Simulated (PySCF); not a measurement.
Gas-phase reaction: CH₃C(CH₃)₂CH₃ + C₃H₈ → 4 C₂H₅

Computed with PySCF (xtb for GFN2) and rigid-rotor harmonic-oscillator thermochemistry at 1 bar. 'Table' is the NASA 1993 thermochemical table (part measured, part estimated). † marks an energy on the PBE0/def2-TZVP geometry and frequencies; other levels use their own. Open shells (unrestricted): C₂H₅ (multiplicity 2); the rest are closed-shell singlets. GFN2 has no spin-polarisation term. The table's entry may be an old estimate for CH₃C(CH₃)₂CH₃, C₂H₅ (not checked at source).

ωB97X-V/def2-TZVP† gives ΔH°(298 K) = 752.5 kJ.

Task: What does GFN2-xTB give, and where does the table lie?

Result: GFN2-xTB: 980.6 kJ. Table: 746.3 kJ.
